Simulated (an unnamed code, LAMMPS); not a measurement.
# Glassy 58ZnO-42GeO2 (mol %) (104 atoms): cost and accuracy of settings, part 3 of 3

One fixed geometry of glassy 58ZnO-42GeO2 (mol %) (104 atoms) is solved on a ladder of settings. A setting counts as converged where the r.m.s. difference of forces stays under 1 % of the r.m.s. force.

unnamed code; Kohn-Sham DFT, PBE, PAW (set soft_2), plane waves.

The cell: 25 Zn, 18 Ge and 61 O. The quench rate of 200 K/ps far exceeds what a furnace or splat quench reaches. The starting topology of bonds comes from the classical model. Sampling is at Γ alone, for a cell whose shortest periodic width is 11 Å.

So far. Step 8 (A changed input): The fault in the input: a keyword of another program (ENCUT = 400). The fix is to take the foreign keyword out. Step 9 (Other settings): Forces differ from the reference by 0 meV/Å r.m.s., 0 % of their size. The change had no effect here: energy, forces and cycles are those of the reference.

### Step 11. What the reference run shows

With the settings judged, the reference run is read for its physics.

Neighbours are counted within 2.48 Å (O-Zn), 2.17 Å (O-Ge).

Length of the force by element and coordination:

```
element  coordination  atoms  mean length of the force (eV/Å)  spread  least  most
     Ge           all     18                             2.32   0.905   1.02  4.18
      O           all     61                             1.97   0.911  0.281  5.13
      O             2     18                             1.96   0.655  0.851  3.18
      O             3     36                             2.03   0.970  0.281  5.13
      O             4      7                             1.67    1.09  0.359  3.75
     Zn           all     25                            0.851   0.344  0.247  1.53
```

Löwdin charges by element and coordination (they lack the spilled electrons, 0.061 e an atom on average):

```csv
element,coordination,atoms,mean charge (e),spread,least,most
Ge,all,18,1.56,0.0387,1.45,1.61
O,all,61,-0.955,0.140,-1.25,-0.759
O,2,18,-0.827,0.0795,-0.991,-0.759
O,3,36,-0.976,0.101,-1.25,-0.793
O,4,7,-1.17,0.102,-1.25,-0.996
Zn,all,25,1.47,0.0223,1.42,1.51
```

States in the cell by windows of 1 eV, zero at the Fermi level; the larger projections on atomic orbitals stand beside the total:

```csv
from (eV),to (eV),total,O p,Zn d,Zn s,O s
-18,-17,40.9,0.2,0.6,0.9,33.8
-17,-16,6.7,0.0,0.1,0.2,5.7
-16,-11,0.0,0.0,0.0,0.0,0.0
-11,-10,8.3,4.8,0.2,0.1,0.6
-10,-9,9.0,5.2,0.3,0.2,0.7
-9,-8,12.7,7.4,1.2,0.3,0.9
-8,-7,29.5,15.1,9.3,1.3,0.6
-7,-6,119.6,37.7,73.7,2.4,0.5
-6,-5,135.2,24.7,104.4,2.3,0.8
-5,-4,69.9,30.9,31.2,2.0,1.9
-4,-3,67.8,49.8,11.4,1.3,1.6
-3,-2,80.6,67.6,8.6,0.7,0.8
-2,-1,69.8,60.4,6.8,0.4,0.4
-1,0,13.5,12.2,0.9,0.1,0.1
0,1,2.0,0.1,0.0,0.9,0.5
1,2,0.0,0.0,0.0,0.0,0.0
2,3,12.7,2.9,0.1,4.2,1.8
3,4,18.0,3.6,0.1,5.8,2.0
4,5,20.5,3.7,0.1,6.0,1.8
```

The curve was stored every 0.10 eV, coarse against its broadening of 0.08 eV, so these counts are rough.

Between -26 and -18 eV lie 249 more states.

The levels nearest the highest filled one (over half full), pooled over k-points and spins:

| level less the highest filled one (eV) | occupation |
| --- | --- |
| -0.487 | 2 |
| -0.422 | 2 |
| -0.295 | 2 |
| -0.239 | 2 |
| -0.179 | 2 |
| 0 | 2 |
| 0.962 | 0 |
| 2.66 | 0 |
| 2.74 | 0 |
| 2.86 | 0 |
| 3.03 | 0 |
| 3.17 | 0 |

Valence density in the bc plane at fractional x = 0.396, with atoms of Zn and Ge and O within 0.2 Å of it. It is the smooth field of the valence electrons, not physical close to the nuclei.

Values in e/Å³, 13 rows by 16 columns, each cell a mean:
```
 0  3  4  0  0  0  0  0  1  1  0  0  0  0  0  0
 0  1  1  0  0  0  0  0  0  1  0  0  0  0  0  0
 0  0  0  0  0  0  0  0  0  0  0  2  2  0  0  0
 0  0  1  3  1  1  1  1  0  0  0  1  1  0  0  1
 0  0  1  4  1 11  7  0  0  0  0  0  0  0  0  0
 0  0  0  0  0  1  1  0  0  0  0  0  0  0  0  0
 3  1  0  0  0  1  2  0  0  0  0  0  1  1  0  1
 1  0  0  0  0  0  0  0  0  0  0  1  5  2  5  5
 0  0  0  2  3  0  0  0  0  4  4  0  1  1  9  8
 0  0  0  2  2  0  0  0  0  5  6  0  0  0  0  0
 0  0  0  0  0  0  0  0  0  0  0  2  1  0  0  0
 0  0  0  0  0  0  1  1  0  0  1  4  2  0  0  0
 0  0  0  0  0  0  0  1  0  0  0  0  0  0  0  0
```
Columns run along b (11.3 Å), rows up along c (11.3 Å). Atoms in or near the plane, at fractional coordinates: Zn at (0.62, 0.29), Ge at (0.36, 0.66), Ge at (0.93, 0.37), O at (0.25, 0.30), O at (0.73, 0.13), O at (0.21, 0.68), O at (0.78, 0.42), O at (0.12, 0.94).

ELF in the bc plane at fractional x = 0.396, with atoms of Zn and Ge and O within 0.2 Å of it. It is the smooth field of the valence electrons, not physical close to the nuclei.

Ten even steps from '_' (0.00) to '@' (0.84), each cell a mean:
```
::##@@%%%%@@%%==____________..==##%%%%**::______________..::..__
--##@@****@@%%++..__________..--**##**==::______________________
::++%%@@@@@@**--______________..::::::......::--==--..__________
__..--====--..__________________..........::**%%%%##==::________
..................______....::::..........++@@%%%%%%++::..--====
++::......==####**::....::==++**==::..__::**@@@@@@##==..--**%%%%
++::....==%%@@@@@@++::::::==**##**--____..--**####++::..==%%@@@@
::......**%%****%%++..____::==++++--________..::::......==##%%**
........==@@@@@@%%==..____::::::::..____________________..----::
..........++####==::::::----::..______________________________..
****==..____....__..++##%%%%**==..______________......____..--++
@@@@@@**::________--##@@@@@@@@##--__________..==**##**::__::**@@
%%@@@@%%--________::**@@@@@@%%**::________..==%%@@@@@@**::::**@@
%%%%%%**..__........::==****==..__________..++@@##++%%##--::--**
--==--..__::**####++::::::..________........--@@@@%%@@**..____::
::..____..##@@@@@@@@**--................__....==####**--..____..
..______--%%@@##++%%##--..::++++::..________..........::----::::
..______::**@@@@%%%%++..__--****==....______....______--++**++--
..________::++####==..____..--==--..........--++++::__::++****==
..__________......................____..::**@@@@@@##::..::====--
__________________..::::::........____..++@@%%++%%@@++..__..____
__________________..::::..____......____==%%@@%%%%%%==..________
__..::::::..________..................__..==####**==..__......__
..--**%%%%##==..______..........--**++--..__..::::..____::--..__
```
Columns run along b (11.3 Å), rows up along c (11.3 Å). Atoms in or near the plane, at fractional coordinates: Zn at (0.62, 0.29), Ge at (0.36, 0.66), Ge at (0.93, 0.37), O at (0.25, 0.30), O at (0.73, 0.13), O at (0.21, 0.68), O at (0.78, 0.42), O at (0.12, 0.94).

Mean Löwdin charges: Ge +1.56, O -0.95, Zn +1.47 e (they miss 0.70 % of the electrons, so they add up to more than the cell's charge). The largest share in the top eV of filled states is O p (89 % of the projected weight), and in the lowest eV of empty states Zn s (45 % of the projected weight).

### Step 12. Structure statistics

Bonds and neighbours are counted at the geometry of the runs.

Density 4.57 g/cm³, 13.69 Å³ an atom.

g(r), total and by pair (bins of 0.2 Å):

| r (Å) | total | O-O | O-Zn | O-Ge | Zn-Zn | Zn-Ge | Ge-Ge |
| --- | --- | --- | --- | --- | --- | --- | --- |
| 1.60 | 0.79 | 0.00 | 0.00 | 3.88 | 0.00 | 0.00 | 0.00 |
| 1.80 | 2.07 | 0.00 | 1.16 | 8.57 | 0.00 | 0.00 | 0.00 |
| 2.00 | 1.83 | 0.00 | 6.51 | 0.00 | 0.00 | 0.00 | 0.00 |
| 2.20 | 0.40 | 0.00 | 1.43 | 0.00 | 0.00 | 0.00 | 0.00 |
| 2.40 | 0.07 | 0.05 | 0.13 | 0.09 | 0.00 | 0.00 | 0.00 |
| 2.60 | 0.53 | 1.15 | 0.11 | 0.08 | 1.34 | 0.18 | 0.00 |
| 2.80 | 1.08 | 2.71 | 0.09 | 0.06 | 1.14 | 0.48 | 0.00 |
| 3.00 | 0.89 | 1.88 | 0.20 | 0.12 | 1.61 | 0.81 | 0.00 |
| 3.20 | 1.25 | 1.61 | 0.47 | 0.20 | 3.01 | 2.80 | 4.00 |
| 3.40 | 1.35 | 1.38 | 0.90 | 0.84 | 2.06 | 3.28 | 2.15 |
| 3.60 | 0.95 | 0.92 | 0.94 | 0.90 | 1.69 | 0.88 | 0.54 |
| 3.80 | 0.98 | 0.61 | 1.46 | 1.32 | 0.63 | 0.53 | 0.25 |
| 4.00 | 0.87 | 0.67 | 1.09 | 1.28 | 0.12 | 0.70 | 0.21 |
| 4.20 | 1.02 | 0.67 | 1.29 | 1.47 | 0.70 | 0.71 | 1.19 |
| 4.40 | 1.14 | 0.49 | 1.39 | 2.23 | 0.66 | 0.59 | 1.44 |
| 4.60 | 1.06 | 0.72 | 1.54 | 1.26 | 0.51 | 0.95 | 0.67 |
| 4.80 | 1.03 | 0.88 | 1.31 | 0.96 | 0.78 | 1.04 | 0.91 |
| 5.00 | 1.08 | 1.09 | 1.08 | 0.97 | 1.15 | 1.21 | 1.25 |
| 5.20 | 0.96 | 1.25 | 0.73 | 0.67 | 1.21 | 0.89 | 1.56 |
| 5.40 | 0.97 | 1.44 | 0.48 | 0.71 | 1.05 | 1.17 | 1.21 |

Bonds by pair of elements; cutoffs follow the first minimum of g(r), held within bounds set by covalent radii, and pairs that aren't listed don't count as bonded:

```csv
pair A-B,cutoff (Å),bonds,mean length (Å),spread (Å),shortest (Å),B about A,A about B
O-Zn,2.48,100,2.01,0.106,1.86,1.64,4
O-Ge,2.17,72,1.73,0.05,1.64,1.18,4
```

How many atoms have how many bonded neighbours:

| element | mean | 2 | 3 | 4 |
| --- | --- | --- | --- | --- |
| Ge | 4 | 0 | 0 | 18 |
| O | 2.82 | 18 | 36 | 7 |
| Zn | 4 | 0 | 0 | 25 |

Bond angles (no mean is given where the spread exceeds 20°):

| angle | count | mean (°) | spread (°) |
| --- | --- | --- | --- |
| O-Zn-O | 150 | 109 | 17.1 |
| O-Ge-O | 108 | 109 | 8.9 |
| Ge-O-Zn | 77 | 125 | 17.1 |
| Zn-O-Zn | 72 | 107 | 17.9 |
| Ge-O-Ge | 19 | 145 | 14.4 |

Oxygen atoms by the number of network formers (Si, P, Ge, B, Al, As, Ga) bound to them:

| network formers bound to O | O atoms | per cent |
| --- | --- | --- |
| 0 | 8 | 13.1 |
| 1 | 34 | 55.7 |
| 2 | 19 | 31.1 |

Network units: each former by its oxygen neighbours and how many of them bridge to another former:

```
former  O neighbours  bridging O  atoms
    Ge             4           0      1
    Ge             4           1      3
    Ge             4           2      7
    Ge             4           3      7
```

Bond length by coordination (bonds to H left out):

```csv
element,coordination,atoms,mean bond length (Å)
O,2,18,1.76
O,3,36,1.91
O,4,7,2.00
```

Rings of the network by King's shortest-path rule, up to 12 atoms, one path for each pair of neighbours; H, halogens, alkali and alkaline-earth atoms are left out, and the last column divides by all other atoms, bonded or not:

| ring size (atoms) | rings | per network atom |
| --- | --- | --- |
| 4 | 13 | 0.125 |
| 6 | 30 | 0.288 |
| 8 | 56 | 0.538 |
| 10 | 30 | 0.288 |
| 12 | 6 | 0.058 |

First main peaks of g(r), for some of the pairs, lie near 2.8 Å (O-O), 2.0 Å (O-Zn), 1.7 Å (O-Ge), 3.3 Å (Zn-Ge) and 3.3 Å (Ge-Ge). By these cutoffs all Ge atoms have 4, 59 % of O atoms have 3 and all Zn atoms have 4 bonded neighbours. The O-Zn-O angle averages 109° with a spread of 17°. Counting bonds to Ge alone, not to Zn, 31 % of the oxygens join two of these atoms and 56 % one; 13 % join none. Rings of 8 atoms are the most common (41 % of those counted); sizes run from 4 to 12, where the search stops.

The surroundings of O104, which has 4 bonded neighbours where the commonest count for O is 3, nearest first, numbered as they follow in the input and with coordinates relative to it.

| atom | x | y | z | distance (Å) | bonds | Löwdin charge (e) | Fx | Fy | Fz (eV/Å) |
| --- | --- | --- | --- | --- | --- | --- | --- | --- | --- |
| O104 | 0.00 | 0.00 | 0.00 | 0.00 | 4 | -1.25 | -0.23 | 1.26 | 0.80 |
| Zn23 | 1.36 | -0.98 | -0.82 | 1.87 | 4 | 1.43 | 0.53 | -0.45 | -0.66 |
| Zn2 | -1.53 | 0.36 | -1.13 | 1.93 | 4 | 1.50 | 0.17 | -0.49 | -0.32 |
| Zn15 | -0.18 | -1.29 | 1.48 | 1.97 | 4 | 1.45 | -0.77 | -0.89 | 0.37 |
| Zn18 | 0.87 | 1.61 | 0.92 | 2.05 | 4 | 1.46 | -1.00 | -0.04 | -0.65 |
| O78 | 1.40 | -2.25 | 0.67 | 2.73 | 4 | -1.23 | 0.30 | -0.15 | 0.13 |
| O54 | -0.75 | 2.01 | 1.98 | 2.91 | 3 | -0.97 | 3.21 | -3.06 | 0.38 |
| O52 | -1.19 | 2.15 | -1.87 | 3.09 | 3 | -0.97 | -3.23 | -0.55 | 0.73 |
| O58 | 2.51 | 1.03 | 1.71 | 3.21 | 3 | -1.00 | -1.18 | -0.56 | -2.73 |
| O73 | -1.61 | -1.03 | -2.58 | 3.21 | 3 | -0.98 | -2.75 | 1.47 | 0.73 |
| O103 | 1.45 | 2.77 | -0.83 | 3.23 | 4 | -1.03 | 0.69 | 0.37 | 2.58 |
| O60 | 0.91 | -1.72 | -2.59 | 3.24 | 3 | -1.03 | 1.69 | 0.06 | 1.01 |
| O62 | -3.21 | 0.76 | -0.25 | 3.31 | 3 | -0.99 | 2.28 | -0.14 | 0.74 |
| O97 | -1.91 | -2.02 | 1.81 | 3.32 | 2 | -0.99 | 0.33 | 2.09 | -1.58 |
| O46 | 3.08 | -0.01 | -1.47 | 3.41 | 4 | -1.21 | -0.39 | 0.08 | 0.66 |

The column of bonds counts only the pairs O-Zn within 2.48 Å, O-Ge within 2.17 Å; other neighbours, such as metal atoms beside each other in a compound, aren't counted, and periodic images can show an atom twice.

### Step 13. Results

```json
{"free energy per atom": "-1873.8895 eV/atom", "pressure": "6.887 GPa", "r.m.s. force component": "1.16 eV/Å", "gap (highest filled to lowest empty level)": "0.9619 eV", "wall time of the 6 DFT runs": "4 min"}
```

**Reading.** Tightening the reference moves its forces by 0.13 % with a cutoff of 500 eV and 9.0e-4 % with the preset high at the same cutoff, within the tolerance. No finished run tests a denser k-mesh on its own, so convergence there is open. Scf.occupations.method = "methfessel_paxton" and scf.occupations.width = 0.001 had no effect here: forces stay within 0.002 meV/Å and the energy within 0.002 meV/atom. Among the changes of functional, dispersion, potentials or spin set against this reference, functional revPBE moves the forces most, by 36 meV/Å r.m.s. (3.1 %).

The highest filled and lowest empty levels differ by 0.962 eV (at Γ alone); a semilocal functional tends to put such gaps too low. In a disordered cell it changes from sample to sample, and tail or defect levels can set it. Counting bonds as in the table, all Ge atoms have 4, 59 % of O atoms have 3 and all Zn atoms have 4 bonded neighbours.

What to keep in mind: The force components of 1.2 eV/Å r.m.s. hold both thermal displacement and the mismatch between the potential that made the cell and DFT. The pressure of 6.9 GPa is that of one thermal frame, in which the classical model's bond lengths enter as well as the volume, without the kinetic term.

Wall times in the study that this comes from, which may hold more runs than are used here (Zn25Ge18O61, 104 atoms), on shared hosts:

| program | run | level | k-mesh | cutoff | hardware | runs | wall time |
| --- | --- | --- | --- | --- | --- | --- | --- |
| unnamed code | SCF and DOS | PBE | 1×1×1 | 420 eV | 4 threads of Arm Neoverse V2 | 3 | 35 to 44 s each |
| unnamed code | SCF and DOS | PBE+D4 | 1×1×1 | 420 eV | 4 threads of Arm Neoverse V2 | 1 | 37 s |
| unnamed code | SCF and DOS | PBE | 1×1×1 | 500 eV | 4 threads of Arm Neoverse V2 | 1 | 48 s |
| unnamed code | SCF and DOS | revPBE | 1×1×1 | 420 eV | 4 threads of Arm Neoverse V2 | 1 | 38 s |

[Logs are printed without paths, hosts, clocks, repeated set-up lines and the standing remarks that a program may print on its own settings, such as how far it seeks lower states.]

[Hosts, paths, dates, database ids (printed as entryN), source tags and the programs' standing remarks are cut or masked in the printed files.]
